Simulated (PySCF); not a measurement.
Gas-phase reaction: 3 GeF4 + 2 O3 ⇌ 3 GeO2 + 6 F2

Computed with PySCF and rigid-rotor harmonic-oscillator thermochemistry at 1 bar. † marks an energy on the PBE0/def2-TZVP geometry and frequencies; other levels use their own. CCSD(T) freezes the core. 6-31G* has spherical d functions here. All species are closed-shell singlets. Ge: all electrons, no relativistic terms. GeO2: computed as isolated molecules; such fragments, hydroxides, amides, oligomers or adducts are transient or little studied in the gas. CCSD(T) isn't extrapolated to the basis-set limit. Strong static correlation: O3. Warning, large T1 diagnostic: GeO2, O3 (CCSD(T)/def2-SVP†).

HF/6-31G* gives ΔH°(298 K) = 3254 kJ.

Question: What do PBE0/def2-TZVP, CCSD(T)/def2-SVP†, HF/def2-TZVP† give?

Answer: PBE0/def2-TZVP: 3055 kJ; CCSD(T)/def2-SVP†: 3035 kJ; HF/def2-TZVP†: 3315 kJ. For scale, ΔH°(298 K) is 3254 kJ at this level, 3059 kJ at ωB97M-V/def2-TZVP†, and runs from 1937 to 3315 kJ over the 20 levels computed († marks an energy on the PBE0/def2-TZVP geometry).
